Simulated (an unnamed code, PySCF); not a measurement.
Noncovalent pair: H2O (SMILES O) (first 3 atoms) with C3H8O (SMILES CC(C)O); geometry from B3LYP-D3(BJ)/def2-TZVP.
(charge 0, multiplicity 1):
```xyz
15

O     -0.510    -0.250     0.820
H     -0.896     0.489     0.341
H     -0.840    -0.169     1.732
C      1.037    -1.183     3.921
C      0.129    -0.010     4.259
C      0.699     1.323     3.815
O     -1.150    -0.147     3.601
H      1.999    -1.080     4.426
H      1.209    -1.230     2.844
H      0.594    -2.129     4.243
H     -0.048     0.016     5.341
H      0.007     2.132     4.050
H      0.878     1.315     2.739
H      1.645     1.516     4.323
H     -1.539    -0.992     3.855
```

Basis-set superposition error: the interaction energy with monomers in their own basis, and in the dimer's basis (counterpoise).

The values were computed with the unnamed code (Gaussian basis) for Hartree–Fock, density functionals and correlated methods; PySCF for 6-31G* rows.

```
level                  uncorrected (meV)  counterpoise (meV)  difference
---------------------  -----------------  ------------------  ----------
SVWN5/def2-TZVPPD                 -448.1              -443.4         4.7
BLYP/def2-TZVPPD                  -177.5              -174.1         3.5
revPBE/def2-TZVPPD                -140.9              -137.7         3.2
BHLYP/def2-TZVPPD                 -248.3              -245.8         2.5
CAM-B3LYP/def2-TZVPPD             -266.8              -263.6         3.2
wB97X-V/def2-TZVPPD               -290.3              -287.5         2.8
MP2/6-31G*                        -407.4              -230.1       177.3
MP2/aug-cc-pVDZ                   -315.1              -249.6        65.4
SCS-MP2/aug-cc-pVTZ               -271.8              -234.5        37.4
CCSD/aug-cc-pVDZ                  -290.5              -228.3        62.2
```

The error is largest for MP2/6-31G* (177.3 meV) and smallest for BHLYP/def2-TZVPPD (2.5 meV).

The unnamed code is a first-principles code.
